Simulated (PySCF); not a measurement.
Gas-phase reaction: 3 GeI2 + 4 H2 → Ge3H8 + 3 I2

Method: PySCF energies plus ideal-gas RRHO corrections (1 bar). † marks an energy on the PBE0/def2-TZVP geometry and frequencies. MP2 freezes the core. All species are closed-shell singlets. I: scalar-relativistic def2 core potential, no spin-orbit coupling. Ge: all electrons, no relativistic terms. MP2 isn't extrapolated to the basis-set limit; its ΔH°(298 K) is 232.1 kJ in def2-SVP and 246.9 kJ in def2-TZVPP. The harmonic model lacks anharmonicity and excited electronic states, which grow with temperature; levels with a mode under 35 cm⁻¹ are left out. Internal rotation in Ge3H8 is treated as a harmonic vibration of one conformer, which makes the entropy rough. Soft modes under 120 cm⁻¹ make the harmonic entropy rough for GeI2.

```csv
level,"ΔE electronic, kJ","ΔH°(298 K), kJ","ΔS°(298 K), J/K","ΔG°(600 K), kJ"
BLYP/def2-TZVP†,322,350,-360,570
HF/def2-TZVP†,187,215,-360,434
M06-2X/def2-TZVP†,272,300,-360,520
MP2/def2-SVP†,204,232,-360,452
PBE/def2-TZVP†,254,282,-360,502
LDA/def2-TZVP†,149,177,-360,397
ωB97M-V/def2-TZVP†,208,236,-360,455
ωB97X-V/def2-TZVP†,150,178,-360,398
```
ΔH° is lowest at LDA/def2-TZVP† and highest at BLYP/def2-TZVP†. No reference value is set beside these.
